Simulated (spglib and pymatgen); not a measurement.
AlSeCl$_{7}$: one structure

```cif
data_Al2Cl14Se2
_chemical_formula_sum 'Al2 Se2 Cl14'
_space_group_name_H-M_alt 'P1'
_space_group_IT_number 1
_space_group_name_Hall 'P 1'
_cell_length_a 6.39483
_cell_length_b 8.30334
_cell_length_c 9.98836
_cell_angle_alpha 86.157
_cell_angle_beta 76.708
_cell_angle_gamma 83.577
loop_
_atom_site_label
_atom_site_type_symbol
_atom_site_symmetry_multiplicity
_atom_site_Wyckoff_symbol
_atom_site_fract_x
_atom_site_fract_y
_atom_site_fract_z
_atom_site_occupancy
Al1 Al 1 a 0.46110 0.39670 0.95050 1
Al2 Al 1 a 0.21000 0.95490 0.52010 1
Se1 Se 1 a 0.99590 0.00790 0.99510 1
Se2 Se 1 a 0.78310 0.56200 0.52700 1
Cl1 Cl 1 a 0.87330 0.78910 0.95390 1
Cl2 Cl 1 a 0.66920 0.19000 0.86220 1
Cl3 Cl 1 a 0.13000 0.33930 0.99820 1
Cl4 Cl 1 a 0.27160 0.89760 0.06880 1
Cl5 Cl 1 a 0.77840 0.05420 0.18990 1
Cl6 Cl 1 a 0.28600 0.01310 0.70930 1
Cl7 Cl 1 a 0.64010 0.34460 0.50710 1
Cl8 Cl 1 a 0.02850 0.46440 0.63370 1
Cl9 Cl 1 a 0.41390 0.74720 0.42920 1
Cl10 Cl 1 a 0.87890 0.89890 0.56300 1
Cl11 Cl 1 a 0.97790 0.57430 0.32100 1
Cl12 Cl 1 a 0.47800 0.59380 0.79600 1
Cl13 Cl 1 a 0.54210 0.47730 0.12620 1
Cl14 Cl 1 a 0.25910 0.15510 0.37700 1
```

Task: Which lines does a powder of this crystal give with Cu Kα1 radiation (λ = 1.54056 Å)?

Result: Simulated powder pattern, Cu Kα1, λ = 1.54056 Å (kinematic, ideal powder, no thermal factors, no anomalous dispersion; the 30 strongest lines at most, above 1 %, up to 2θ = 90°):

```tsv
2θ (°)	d (Å)	I/Imax (%)	hkl
13.78	6.422	53	(011)
14.29	6.193	17	(100)
14.38	6.156	37	(0 -1 1)
17.02	5.206	23	(110)
17.49	5.065	74	(111)
18.25	4.856	100	(002)
18.74	4.731	48	(1 -1 0)
19.61	4.523	50	(1 -1 1)
20.54	4.321	22	(102)
21.01	4.225	37	(1 1 -1)
21.54	4.122	47	(020)
22.06	4.027	22	(-1 1 1)
24.24	3.669	21	(1 -1 2)
24.71	3.600	27	(120)
28.18	3.164	22	(-1 1 2)
28.19	3.163	14	(201)
28.25	3.156	14	(122)
28.98	3.078	68	(0 -2 2)
29.15	3.061	50	(113)
29.42	3.034	54	(-1 2 1)
29.77	2.998	50	(210)
33.69	2.658	84	(2 -1 2)
33.98	2.636	90	(-1 0 3)
34.33	2.610	91	(131)
47.90	1.897	37	(1 -1 5)
48.52	1.875	29	(1 -4 1)
48.95	1.859	36	(034)
49.20	1.850	71	(323)+(2 3 -2)
49.28	1.847	28	(-3 1 1)
60.44	1.530	12	(226)
```

Coordinates from mp-1205403 of the Materials Project (computed, not measured). By spglib and pymatgen, symprec 0.01 Å.
